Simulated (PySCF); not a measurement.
Gas-phase reaction: Ge₃H₈ + 2 C₃H₈ + 6 CH₂ ⇌ 3 Ge(CH₃)₄

Energies from PySCF, thermal terms from the rigid-rotor harmonic-oscillator model, ideal gas at 1 bar. † marks an energy on the PBE0/def2-TZVP geometry and frequencies. Open shells (unrestricted): CH₂ (multiplicity 3); the rest are closed-shell singlets. B3LYP is the form with VWN-RPA correlation. Ge: all electrons, no relativistic terms. The harmonic model lacks anharmonicity and excited electronic states, which grow with temperature; levels with a mode under 35 cm⁻¹ are left out. Internal rotation in Ge₃H₈, C₃H₈, Ge(CH₃)₄ is treated as a harmonic vibration of one conformer, which makes the entropy rough.

ΔH° and ΔS° at 298 K: B3LYP/def2-TZVP† -2550 kJ, -962 J/K; BLYP/def2-TZVP† -2528 kJ, -962 J/K; PBE0/def2-SVP† -2598 kJ, -962 J/K; LDA/def2-TZVP† -3047 kJ, -962 J/K.

Question: With the heat capacities included, give log10 K (1 bar) at 500, 1000, 1200, 2000, 2500 K from B3LYP/def2-TZVP†, BLYP/def2-TZVP†, PBE0/def2-SVP†, LDA/def2-TZVP†.

Answer: 
```
T (K)  B3LYP/def2-TZVP†  BLYP/def2-TZVP†  PBE0/def2-SVP†  LDA/def2-TZVP†
-----  ----------------  ---------------  --------------  --------------
500               216.1            213.8           221.2           268.0
1000               83.2             82.1            85.8           109.2
1200               61.3             60.3            63.4            82.9
2000               17.8             17.3            19.1            30.8
2500                5.1              4.7             6.1            15.5
```
